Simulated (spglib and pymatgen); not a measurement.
Input:

```
LaAuO2
1.0
    3.87549     0.00000     0.00000
   -1.93775     3.35627     0.00000
    0.00000     0.00000    11.89626
La Au O
2 2 4
Direct
  0.00000   0.00000   0.50000
  0.00000   0.00000   0.00000
  0.33333   0.66667   0.25000
  0.66667   0.33333   0.75000
  0.33333   0.66667   0.08147
  0.66667   0.33333   0.91853
  0.66667   0.33333   0.58147
  0.33333   0.66667   0.41853
```

Problem. Find the space group, the conventional cell and the occupied Wyckoff positions.

Solution. Hexagonal, point group 6/mmm, Pearson symbol hP8; the primitive cell holds 8 atoms. Sites, in one of the equivalent choices of origin:

Space group P6₃/mmc (No. 194); a = 3.8755 Å, b = 3.8755 Å, c = 11.8963 Å, α = 90.00°, β = 90.00°, γ = 120.00°

| atom | site | symmetry | x | y | z |
|---|---|---|---|---|---|
| La | 2a | -3m. | 0.0000 | 0.0000 | 0.0000 |
| Au | 2c | -6m2 | 0.3333 | 0.6667 | 0.2500 |
| O | 4f | 3m. | 0.3333 | 0.6667 | 0.0815 |

Coordinates from mp-997003 of the Materials Project (computed, not measured). Worked out with spglib and pymatgen to 0.01 Å.
